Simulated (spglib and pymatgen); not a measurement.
Space group Pnma (No. 62); a = 6.9762 Å, b = 4.3370 Å, c = 7.5603 Å, α = β = γ = 90.00°

| atom | site | symmetry | x | y | z |
|---|---|---|---|---|---|
| Gd | 4c | .m. | 0.0007 | 0.7500 | 0.3092 |
| Ge | 4c | .m. | 0.2966 | 0.2500 | 0.3925 |
| Ir | 4c | .m. | 0.1589 | 0.2500 | 0.0683 |

The cell is strained by +3 % along [100]; perpendicular directions and fractional coordinates are kept.

Problem. Give the symmetry of the changed crystal and its independent sites.

Solution. Orthorhombic, point group mmm (order 8, from 8), Pearson symbol oP12. Geometry alone; nothing is said of energy. Sites in one of the equivalent settings:

Space group Pnma (No. 62); a = 7.1855 Å, b = 4.3370 Å, c = 7.5603 Å, α = 90.00°, β = 90.00°, γ = 90.00°

| atom | site | symmetry | x | y | z |
|---|---|---|---|---|---|
| Gd | 4c | .m. | 0.0007 | 0.7500 | 0.3092 |
| Ge | 4c | .m. | 0.2966 | 0.2500 | 0.3925 |
| Ir | 4c | .m. | 0.1589 | 0.2500 | 0.0683 |

Coordinates from mp-1102413 of the Materials Project (computed, not measured). (spglib and pymatgen; tolerance 0.01 Å.)
